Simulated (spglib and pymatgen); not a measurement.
```yaml
crystal:
  lattice:
    - [3.73292, 0.00000, 0.00000]
    - [0.00000, 3.73292, 0.00000]
    - [0.00000, 0.00000, 9.49474]
  atoms:
    - { symbol: Hf, position: [0.00000, 0.50000, 0.77307] }
    - { symbol: Hf, position: [0.50000, 0.00000, 0.22693] }
    - { symbol: Cu, position: [0.50000, 0.50000, 0.50000] }
    - { symbol: Cu, position: [0.00000, 0.00000, 0.50000] }
    - { symbol: Ge, position: [0.50000, 0.50000, 0.00000] }
    - { symbol: Ge, position: [0.00000, 0.00000, 0.00000] }
    - { symbol: As, position: [0.00000, 0.50000, 0.31977] }
    - { symbol: As, position: [0.50000, 0.00000, 0.68023] }
```

Task: Compute the reciprocal basis b1, b2, b3 (a_i·b_j = 2π δ_ij).

Result: rows in 1/Å:
```
1.6832  0.0000  0.0000
0.0000  1.6832  0.0000
0.0000  0.0000  0.6618
```

Zone volume 1.875 Å⁻³.

Task: How many irreducible k-points remain of a Γ-centred 6×6×3 mesh, with time reversal?

Result: 20 of 108.

Structure: Materials Project mp-1080723, relaxed with DFT. (spglib and pymatgen; tolerance 0.01 Å.)
